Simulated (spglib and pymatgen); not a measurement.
**NbCl₅ structure problem**

An unreduced description of a crystal follows.

```xyz
36
Lattice="-6.7091 -1.2616 -11.2211 3.2277 -8.5990 -15.6865 -19.2760 1.1301 -4.5858" Properties=species:S:1:pos:R:3 pbc="T T T"
Cl   -10.9082    -0.4197    -5.9402
Cl   -22.1499     0.1150   -10.5876
Cl    -4.1566    -4.5267   -14.8730
Cl   -19.3236    -1.5697   -11.1258
Cl   -10.9185    -7.0525   -21.4329
Cl   -19.9498     0.0985    -8.0826
Cl    -3.5645    -6.0235   -17.9097
Cl   -12.5315    -8.5346   -26.9747
Cl   -11.2542    -5.0203   -18.1040
Cl   -10.3313    -8.5511   -24.4697
Cl   -13.1577    -6.8664   -23.9315
Cl    -1.3256    -6.2124   -15.4076
Cl   -14.0903    -4.9875   -20.6455
Cl   -22.1986    -6.3499   -26.0770
Cl   -12.9268    -1.7022   -11.6727
Cl    -9.0487    -5.0395   -15.5985
Cl   -17.1710    -6.6990   -20.3413
Cl    -9.6408    -3.5427   -12.5618
Cl   -11.8798    -3.3538   -15.0639
Cl   -10.2827    -2.0861    -8.9803
Cl   -19.5545    -6.7339   -23.3845
Cl   -21.5628    -1.3836   -13.6244
Cl    -1.9511    -4.5459   -12.3675
Cl   -14.8224    -3.4312   -17.6682
Cl   -15.3103    -1.7371   -14.7160
Cl    -4.7840    -2.7748   -11.9834
Cl    -8.4214    -6.7914   -18.4882
Cl   -18.3910    -3.4485   -14.4117
Cl   -17.6589    -5.0049   -17.3891
Cl   -21.5731    -8.0164   -29.1170
Nb   -16.5954    -3.2730   -15.8047
Nb   -15.8859    -5.1631   -19.2526
Nb    -3.5325    -6.8527   -15.7845
Nb    -4.2420    -4.9627   -12.3366
Nb    -8.9634    -4.6035   -18.1349
Nb    -9.6728    -2.7135   -14.6870
```

Task: Reduce this cell to its standard setting and name the space group.

Result: Monoclinic, point group 2/m, Pearson symbol mS72; the primitive cell holds 36 atoms. Sites, in one of the equivalent choices of origin:

Space group C2/m (No. 12); a = 18.964 Å, b = 18.178 Å, c = 6.007 Å, α = 90.00°, β = 90.47°, γ = 90.00°

```tsv
atom	site	symmetry	x	y	z
Nb	8j	1	0.3333	0.1099	0.5226
Nb	4g	2	0.0000	0.1099	0.0000
Cl	8j	1	0.0678	0.4030	0.2485
Cl	8j	1	0.3881	0.1889	0.2849
Cl	8j	1	0.0546	0.1890	0.2401
Cl	8j	1	0.0991	0.0969	0.7773
Cl	4i	m	0.0503	0.0000	0.2209
Cl	4i	m	0.2170	0.5000	0.2598
Cl	8j	1	0.2215	0.3111	0.2399
Cl	8j	1	0.2343	0.0969	0.2941
Cl	4i	m	0.3838	0.0000	0.3054
```

Coordinates from mp-23307 of the Materials Project (computed, not measured). Analysis: spglib and pymatgen, 0.01 Å.
